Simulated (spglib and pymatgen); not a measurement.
An unreduced description of a crystal follows.

```cif
data_Rb2Te4Y2
_chemical_formula_sum 'Rb2 Te4 Y2'
_space_group_name_H-M_alt 'P 1'
_space_group_IT_number 1
_cell_length_a 17.61972
_cell_length_b 17.61972
_cell_length_c 4.51541
_cell_angle_alpha 104.849
_cell_angle_beta 82.638
_cell_angle_gamma 165.276
loop_
_space_group_symop_operation_xyz
  'x, y, z'
loop_
_atom_site_label
_atom_site_type_symbol
_atom_site_fract_x
_atom_site_fract_y
_atom_site_fract_z
_atom_site_occupancy
Rb1 Rb 0.63582 0.27936 0.45515 1
Rb2 Rb 0.96916 0.11270 0.62182 1
Te1 Te 0.63582 0.62950 0.80529 1
Te2 Te 0.96916 0.46284 0.97196 1
Te3 Te 0.63582 0.92922 0.10501 1
Te4 Te 0.96916 0.76256 0.27168 1
Y1 Y 0.30249 0.69603 0.53848 1
Y2 Y 0.30249 0.19603 0.03848 1
```

Problem. What is the symmetry of this crystal? Give space group, standard cell and sites.

Solution. Hexagonal, point group 6/mmm, Pearson symbol hP8; the primitive cell holds 8 atoms. Sites, in one of the equivalent choices of origin:

Space group P6₃/mmc (No. 194); a = b = 4.515 Å, c = 17.031 Å, α = β = 90.00°, γ = 120.00°

```csv
atom,site,symmetry,x,y,z
Rb,2c,-6m2,0.3333,0.6667,0.2500
Y,2a,-3m.,0.0000,0.0000,0.0000
Te,4f,3m.,0.6667,0.3333,0.1001
```

Structure: Materials Project mp-16764, relaxed with DFT. Analysis: spglib and pymatgen, 0.01 Å.
